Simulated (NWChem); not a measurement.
|  | SMILES | formula | geometry optimised at |
|---|---|---|---|
| A | C[C@@H](O)[SiH3] | C2H8OSi | PBE0/def2-SVP |
| B | [SiH3]C=C(Cl)Cl | C2H4Cl2Si | PBE0/def2-SVP |
| C | ClC(=C)[SiH2]Cl | C2H4Cl2Si | PBE0/def2-SVP |
| D | Cl/C=C\[SiH2]Cl | C2H4Cl2Si | PBE0/def2-SVP |

Question: Rank by dipole moment, lowest first, as NWChem gives it at PBE/def2-TZVP. Flexible species stand in one conformer each, which need not be the lowest.

Answer: B (0.68 D), A (1.14 D), D (1.66 D), C (1.97 D)
